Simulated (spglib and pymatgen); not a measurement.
```
YbPb
1.0
    3.56486     0.00000     0.00000
    0.00000     3.56486     0.00000
    0.00000     0.00000     4.58198
Yb Pb
1 1
Direct
  0.50000   0.50000   0.50000
  0.00000   0.00000   0.00000
```

Problem. Compute the reciprocal basis b1, b2, b3 (a_i·b_j = 2π δ_ij).

Solution. rows in 1/Å:
```
1.7625  0.0000  0.0000
0.0000  1.7625  0.0000
0.0000  0.0000  1.3713
```

Zone volume 4.260 Å⁻³.

Problem. Reduce the Γ-centred 12×12×10 Monkhorst–Pack mesh by symmetry and time reversal: how many points are left?

Solution. 168 of 1440.

Structure: Materials Project mp-2673, relaxed with DFT. (spglib and pymatgen; tolerance 0.01 Å.)
